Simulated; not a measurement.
# LaGaB in the AlB2 type: Migdal–Eliashberg transition temperature, part 2 of 3

Aim: the phonon-mediated transition temperature of LaGaB in the AlB2 type at ambient pressure, over a range of μ*. The cell shown first is a relaxed one, from steps not shown here.

DFT PBE, scalar-relativistic, plane waves, PAW; PAW set soft_1.

So far, log mean phonon energy ħω_log (meV): step 2 (resistivity: q 3×3×2, k 6×6×6, scattering 12×12×8) 14.9.

The structure was built from a prototype and need not be the compound's stable phase.

## 3. Resistivity: scattering mesh 18×18×12

The next rung changes the scattering mesh, which samples the Fermi surface.

The input, input.yaml:

```yaml
crystal:
  lattice:
    - [3.8443095455, 0.0, 0.0]
    - [-1.9221547727, 3.3292697264, 0.0]
    - [0.0, 0.0, 4.4381497658]
  atoms:
    - { symbol: La, position: [0.0, 0.0, 0.0] }
    - { symbol: B, position: [0.3333333333, 0.6666666667, 0.5] }
    - { symbol: Ga, position: [0.6666666667, 0.3333333333, 0.5] }
kpoints:
  mp_grid: { grid: [6, 6, 6] }
hamiltonian:
  xc: pbe
  pseudopotentials: { kind: paw, paw: { folder: soft_1 } }
scf:
  occupations: { method: methfessel_paxton, width: 0.2 }
output:
  eigenvalues: true
phonons:
  method: dfpt
  qmesh: [3, 3, 2]
  temperatures: { t_max: 1000, t_step: 50 }
  qpath:
    path:
      - [[0.0, 0.0, 0.0], [0.5, 0.0, 0.0], [0.33333333, 0.33333333, 0.0], [0.0, 0.0, 0.0], [0.0, 0.0, 0.5], [0.5, 0.0, 0.5], [0.33333333, 0.33333333, 0.5], [0.0, 0.0, 0.5]]
      - [[0.5, 0.0, 0.5], [0.5, 0.0, 0.0]]
      - [[0.33333333, 0.33333333, 0.5], [0.33333333, 0.33333333, 0.0]]
    npoints: 10
  electrical_resistivity:
    mesh: [18, 18, 12]
    temperatures: [20.0, 50.0, 77.0, 100.0, 150.0, 200.0, 300.0, 400.0, 600.0, 800.0]
  superconductivity: { mesh: [18, 18, 12] }
```

Started as:

```
$ dft run input.yaml --threads 4 --pin off --max-ram 12288MiB --backend cpu --events-out ev --progress --plain --runs-dir out
```

Numbers of over 12 decimals in the logs are rounded to 6 here.

The log of the run:

```text
[...]
Crystal: 3 atoms, lattice volume = 56.803 Å³
Basis set: ecut = 420 eV, 1119 PW (Γ), exchange–correlation on 54×54×60 points (8 copies of the dense FFT grid, shifted against one another)
Bands: 18, of which v1, the nominal top of the filled ones, is band 14 counted from 1 (13 counted from 0)
Symmetry: 12 space group operations
k-points: 28 of 216 (time reversal used)
[...]
SCF iter   1: F=—  HF=-10190.800682 eV  |F-HF|=—  |Δ(HF+E_count)|=         —  Δρ=4.98e-2  dr2=2.02e0  ethr=3.10e-3  ⟨swp⟩=4.0  Hψ=1989  notcnv=0
[...]
SCF iter  13: F=-10190.167968 eV  HF=-10190.167968 eV  |F-HF|=3.64e-12  |Δ(HF+E_count)|=  2.36e-11  S|Δr|=    0.00e0  Δρ=6.98e-8  dr2=2.29e-12  ethr=1.00e-12  ⟨swp⟩=5.1  Hψ=2142  notcnv=0
SCF 1 converged in 13 iterations: F = -10190.167968 eV  dr2 = 2.29e-12
[...]
NSCF: frozen V_eff on 28 k-points
[...]
SCF iter   1: F=—  HF=-10190.800682 eV  |F-HF|=—  |Δ(HF+E_count)|=         —  Δρ=4.98e-2  dr2=2.02e0  ethr=3.10e-3  ⟨swp⟩=4.0  Hψ=1989  notcnv=0
[...]
SCF iter  13: F=-10190.167968 eV  HF=-10190.167968 eV  |F-HF|=3.64e-12  |Δ(HF+E_count)|=  2.55e-11  S|Δr|=    0.00e0  Δρ=6.91e-8  dr2=2.29e-12  ethr=1.00e-12  ⟨swp⟩=3.0  Hψ=1119  notcnv=0
SCF 2 converged in 13 iterations: F = -10190.167968 eV  dr2 = 2.29e-12
[...]
SCF converged after 13 iterations
[...]
Free energy (F): -10190.167968 eV
[...]
Internal energy: -10190.160158 eV  (E = F + TS)
E sigma→0 (E₀):  -10190.166015 eV
Entropy (-TS):   -0.007810 eV (-2.603 meV/atom)
Fermi energy:    11.116759 eV
[...]
--- Band table (eV; the first three rows and the last of 28) ---
  k-point 0: bands = [... 10 lower, 10.6379, 10.6670, 10.7768, 10.7768, 12.5260, 13.5847, 13.5847, 13.7388]
  k-point 1: bands = [... 10 lower, 9.4288, 10.9063, 10.9063, 11.6816, 12.6282, 13.5391, 13.5391, 13.6980]
  k-point 2: bands = [... 10 lower, 8.2191, 11.2246, 11.2246, 12.5988, 12.9267, 13.3551, 13.3551, 13.5348]
  k-point 27: bands = [... 10 lower, 4.8810, 9.1257, 10.7889, 11.0622, 13.5062, 13.7221, 13.7461, 13.7998]
[...]
ASR residual: 9.117e-5 → 0.000e0 eV/Å²; symmetrization residual: 5.931e-8 eV/Å²
  ASR residual per site (eV/Å²): 9.50e-6 2.48e-5 9.12e-5
  Γ frequencies (cm⁻¹): 0.00 0.00 0.00 155.72 155.72 156.16 213.75 426.54 426.54
--- Phonons (arbitrary-q DFPT): 6 irreducible q on the 3×3×2 mesh ---
[...]
interpolated dispersion: 93 rows × 9 modes
[...]
--- Electrical resistivity: potentials and phonons of a 3×3×2 supercell ---
[...]
at the Fermi level of each mesh (of a tensor a third of its trace):
[...]
18×18×12                     1.0636              4.3139    0.9869    1.0205          14.902
          9×9×6                     1.0323              4.1529    0.9463    0.9706          14.740
  resistivity on the deck's mesh, µΩ·cm:
[...]
20.00     1.3880e-1              no     1.2372e-1     1.2372e-1     1.6896e-1       2.8198e-1         1.4276e-1
     50.00      3.8862e0              no      3.6370e0      3.6370e0      4.3846e0        4.6765e0          3.8072e0
     77.00      9.7706e0              no      9.1930e0      9.1930e0      1.0926e1        1.0682e1          9.5402e0
    100.00      1.5293e1              no      1.4372e1      1.4372e1      1.7137e1        1.6188e1          1.4936e1
    150.00      2.7508e1              no      2.5793e1      2.5793e1      3.0939e1        2.8391e1          2.6883e1
    200.00      3.9641e1              no      3.7137e1      3.7137e1      4.4648e1        4.0589e1          3.8748e1
    300.00      6.3441e1              no      5.9389e1      5.9389e1      7.1544e1        6.4683e1          6.2003e1
    400.00      8.6697e1              no      8.1103e1      8.1103e1      9.7887e1        8.8423e1          8.4705e1
    600.00      1.3182e2              no      1.2301e2      1.2301e2      1.4945e2        1.3529e2          1.2865e2
    800.00      1.7498e2              no      1.6248e2      1.6248e2      1.9997e2        1.8173e2          1.7053e2
[...]
vibrations of 18 cells: unjudged by the run; compare a larger repeat
[...]
--- Superconductivity: potentials and phonons of a 3×3×2 supercell ---
           mesh         λ    ħω_log (meV)  μ* declared at (meV)
       18×18×12    0.9869          14.902               21.486
          9×9×6    0.9463          14.740               21.369
  λ by the species' shares of the modes' patterns: La 0.4979, B 0.2290, Ga 0.2600
[...]
0.08     12.963        14.017        13.058        13.162        13.109        13.136         13.161
      0.10     11.799        12.663        11.624        11.706        11.675        11.691         11.710
      0.12     10.659        11.366        10.276        10.343        10.327        10.339         10.353
      0.13     10.098        10.738         9.634         9.697         9.686         9.698          9.709
      0.14      9.546        10.123         9.015         9.075         9.067         9.081          9.088
      0.16      8.466         8.936         7.843         7.901         7.895         7.915          7.916
      0.20      6.430         6.735         5.770         5.835         5.824         5.865          5.852
[...]
vibrations of 18 cells: unjudged by the run; compare a larger repeat
[...]
```

The job ended after 4.9 min (4 threads of Arm Neoverse V2, shared host; peak memory 3.1 GiB).

Numbers from this step:

```
resistivity at 300 K                 : 63.44 μΩ cm, mean of the axes
coupling constant λ                  : 0.9869
density of states at the Fermi level : 1.064 states/eV a spin and cell
log mean phonon energy ħω_log        : 14.9 meV
transport coupling constant λ_tr     : 1.006, 1.006, 1.05 (xx, yy, zz)
Drude plasma energy                  : 4.409, 4.409, 4.117 eV (xx, yy, zz)
resistivity times mean free path     : 11.5, 11.5, 13.49 × 10⁻¹⁶ Ω m² (xx, yy, zz)
second-moment phonon energy ħω₂      : 21.49 meV
```

Transition temperatures:

```
  μ*  McMillan Tc (K)  Allen–Dynes Tc (K)  isotropic Fermi-surface Tc (K)  isotropic full bandwidth Tc (K)  anisotropic Fermi-surface Tc (K)  anisotropic full bandwidth Tc (K)  anisotropic narrow window Tc (K)
0.08               13                  14                            13.1                             13.2                              13.1                               13.1                              13.2
 0.1             11.8                12.7                            11.6                             11.7                              11.7                               11.7                              11.7
0.12             10.7                11.4                            10.3                             10.3                              10.3                               10.3                              10.4
0.13             10.1                10.7                            9.63                              9.7                              9.69                                9.7                              9.71
0.14             9.55                10.1                            9.02                             9.07                              9.07                               9.08                              9.09
0.16             8.47                8.94                            7.84                              7.9                               7.9                               7.92                              7.92
 0.2             6.43                6.73                            5.77                             5.83                              5.82                               5.87                              5.85
```

The run repeats step 2 in energy and in the log mean phonon energy ħω_log.

[end of part 2 of 3]

[Logs are printed without paths, hosts, clocks, repeated set-up lines and the standing remarks that a program may print on its own settings, such as how far it seeks lower states.]

[Hosts, paths, dates, database ids (printed as entryN), source tags and the programs' standing remarks are cut or masked in the printed files.]
